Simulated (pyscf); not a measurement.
Thermochemistry of product channels of HO–SiH₂–Cl (SMILES O[SiH2]Cl) + H• (SMILES [H]) on the doublet surface, in kcal/mol, from ωB97M-D3(BJ)/def2-TZVP energies (ideal gas, 1 atm, RRHO with modes under 100 cm⁻¹ raised to 100, one conformer, R ln 2 for chiral ones without a mode under 150 cm⁻¹). Structures and frequencies: ωB97X-D3(BJ)/def2-SVP in PySCF.

| products | ΔE | ΔH(298 K) | ΔG(600 K) | ΔG(900 K) |
|---|---|---|---|---|
| H₂O (SMILES O) + SiH₂ (SMILES [SiH2]) [singlet] + Cl• (SMILES [Cl]) | +95.8 | +97.2 | +76.4 | (withheld) |
| •O–SiH₃ (SMILES [O][SiH3]) + HCl (SMILES Cl) | +36.5 | +36.4 | +32.0 | +30.4 |
| HO–SiH₂• (SMILES O[SiH2]) + HCl (SMILES Cl) | +11.6 | +13.4 | +7.8 | +5.5 |
| •O–SiH₂–Cl (SMILES [O][SiH2]Cl) + H₂ (SMILES [H][H]) | +15.9 | +14.6 | +12.9 | +12.2 |
| HO–SiH•–Cl (SMILES O[SiH]Cl) + H₂ (SMILES [H][H]) | (withheld) | -9.5 | -12.4 | -13.7 |

### Question
Some entries are withheld; supply them.

### Answer

- H₂O (SMILES O) + SiH₂ (SMILES [SiH2]) [singlet] + Cl• (SMILES [Cl]), ΔG(900 K): +66.7
- HO–SiH•–Cl (SMILES O[SiH]Cl) + H₂ (SMILES [H][H]), ΔE: -10.3

These are energies of the channels, which say nothing of barriers. Left out: orbital degeneracy and the spin-orbit lowering of Cl. The orbital near-degeneracy of the XH₃O or XH₃S radical is left out.
